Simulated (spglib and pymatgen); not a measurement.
An unreduced description of a crystal follows.

```
CELL_PARAMETERS angstrom
      4.04262    -5.41226     1.10186
      3.22914     2.71542     5.38968
      3.08347    -2.60706     5.52675
ATOMIC_POSITIONS crystal
  Ni 0.94943 0.31354 0.78641
  Ni 0.11609 0.14687 0.28641
  Tc 0.95092 0.81428 0.28417
  Tc 0.61684 0.64612 0.28641
  Tc 0.44868 0.31204 0.28865
  Tc 0.61684 0.14836 0.78417
  Tc 0.11460 0.64612 0.78865
  Tc 0.44868 0.81428 0.78641
```

Q: Determine the space group and list the independent atoms.

A: Hexagonal, point group 6/mmm, Pearson symbol hP8; the primitive cell holds 8 atoms. Sites, in one of the equivalent choices of origin:

Space group P6₃/mmc (No. 194); a = b = 5.3262 Å, c = 4.2989 Å, α = β = 90.00°, γ = 120.00°

```csv
atom,site,symmetry,x,y,z
Ni,2d,-6m2,0.6667,0.3333,0.2500
Tc,6h,mm2,0.1659,0.3318,0.2500
```

The structure is the DFT-relaxed one (GGA, GGA+U or r2SCAN) of Materials Project entry mp-867357. By spglib and pymatgen, symprec 0.01 Å.
